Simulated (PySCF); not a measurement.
SMILES C[Si](C)(C)[Te]O[SiH3] at its GFN2-xTB optimised geometry (Å):

```
19

Te    -1.5701     1.6993     0.0000
Si    -0.7513    -0.7019     0.0000
C     -1.4198    -1.5609     1.5708
C      1.1623    -0.7019     0.0000
C     -1.4111    -1.5499    -1.5798
H     -1.0825    -2.5901     1.6096
H     -1.0734    -1.0658     2.4720
H     -2.5045    -1.5669     1.5929
H      1.5618    -0.3019     0.9284
H      1.5241    -0.0778    -0.8120
H      1.5701    -1.6993    -0.1366
H     -1.1958    -0.9172    -2.4356
H     -2.4872    -1.6953    -1.5374
H     -0.9475    -2.5170    -1.7505
O     -0.7371     1.7244    -1.8459
Si    -0.8237     2.8589    -2.9796
H     -2.2134     3.1128    -3.3654
H     -0.0494     2.2099    -4.0314
H     -0.2326     4.1152    -2.5161
```

Calculation: PBE0/def2-SVP, def2 effective core potentials past Kr run with PySCF. The core electrons that the potentials of Te replace are not part of the density. Cells within 0.4 Å of a nucleus heavier than hydrogen are left out (blank, or x).

Map of the deformation density (molecule minus spherical neutral atoms) (e/bohr³) on the plane z = 0.0 Å:

```
|11111111111111111111111111111|
|11111111111111111111111111111|
|11111111111111111111111111111|
|11111111111111111111111111111|
|11111111111111111111111111111|
|11111122222211111111111111111|
|11112232222221111111111111111|
|11112331xx1221111111111111111|
|11122332xx1221111111111111111|
|11122331xx1111111111111111111|
|11112232101111111111111111111|
|11112222222221111111111111111|
|11111122233321111001111111111|
|11111112233321110001111111111|
|11111111122211121012211111111|
|11111111111111343234211111111|
|11111110001xx1466xxx100111111|
|11111110001xx1366xxx200111111|
|11111110000000233468421111111|
|11111110011000112369621111111|
|11111111010000011246411111111|
|11111111100000011111101111111|
|11111111111111111110011111111|
|11111111111111111111111111111|
|11111111111111111111111111111|
|11111111111111111111111111111|
|11111111111111111111111111111|
|11111111111111111111111111111|
|11111111111111111111111111111|
```
Scale: ten equal steps from -0.017 (start of '0') to 0.088 (end of '9'), in the order '0123456789'; x runs from -4.00 to 4.00, y from -4.00 (bottom) to 4.00 (top).
